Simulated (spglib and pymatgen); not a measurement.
## HoInPt4 in F-43m

Space group F-43m (No. 216); a = 7.646 Å, b = 7.646 Å, c = 7.646 Å, α = 90.00°, β = 90.00°, γ = 90.00°

```json
[
 {"atom": "Ho", "site": "4d", "symmetry": "-43m", "x": "0.7500", "y": "0.7500", "z": "0.7500"},
 {"atom": "In", "site": "4a", "symmetry": "-43m", "x": "0.0000", "y": "0.0000", "z": "0.0000"},
 {"atom": "Pt", "site": "16e", "symmetry": ".3m", "x": "0.3747", "y": "0.3747", "z": "0.3747"}
]
```

Problem. Generate every atomic position in the conventional cell.

Solution. 24 atoms, in fractional coordinates:

| atom | x | y | z |
|---|---|---|---|
| Ho | 0.2500 | 0.2500 | 0.7500 |
| Ho | 0.2500 | 0.7500 | 0.2500 |
| Ho | 0.7500 | 0.2500 | 0.2500 |
| Ho | 0.7500 | 0.7500 | 0.7500 |
| In | 0.0000 | 0.0000 | 0.0000 |
| In | 0.0000 | 0.5000 | 0.5000 |
| In | 0.5000 | 0.0000 | 0.5000 |
| In | 0.5000 | 0.5000 | 0.0000 |
| Pt | 0.1253 | 0.1253 | 0.3747 |
| Pt | 0.1253 | 0.3747 | 0.1253 |
| Pt | 0.1253 | 0.6253 | 0.8747 |
| Pt | 0.1253 | 0.8747 | 0.6253 |
| Pt | 0.3747 | 0.1253 | 0.1253 |
| Pt | 0.3747 | 0.3747 | 0.3747 |
| Pt | 0.3747 | 0.6253 | 0.6253 |
| Pt | 0.3747 | 0.8747 | 0.8747 |
| Pt | 0.6253 | 0.1253 | 0.8747 |
| Pt | 0.6253 | 0.3747 | 0.6253 |
| Pt | 0.6253 | 0.6253 | 0.3747 |
| Pt | 0.6253 | 0.8747 | 0.1253 |
| Pt | 0.8747 | 0.1253 | 0.6253 |
| Pt | 0.8747 | 0.3747 | 0.8747 |
| Pt | 0.8747 | 0.6253 | 0.1253 |
| Pt | 0.8747 | 0.8747 | 0.3747 |

The structure is the DFT-relaxed one (GGA, GGA+U or r2SCAN) of Materials Project entry mp-1025022. Analysis: spglib and pymatgen, 0.01 Å.
